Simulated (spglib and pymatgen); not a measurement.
Space group P6₃mc (No. 186); a = b = 3.997 Å, c = 6.587 Å, α = β = 90.00°, γ = 120.00°

| atom | site | symmetry | x | y | z |
|---|---|---|---|---|---|
| Be | 2b | 3m. | 0.3333 | 0.6667 | 0.0004 |
| Te | 2b | 3m. | 0.3333 | 0.6667 | 0.3746 |

Q: List all atoms of the conventional cell.

A: 4 atoms, in fractional coordinates:

```
atom       x       y       z
----  ------  ------  ------
Be    0.3333  0.6667  0.0004
Be    0.6667  0.3333  0.5004
Te    0.3333  0.6667  0.3746
Te    0.6667  0.3333  0.8746
```

Coordinates from mp-1183441 of the Materials Project (computed, not measured). Analysis: spglib and pymatgen, 0.01 Å.
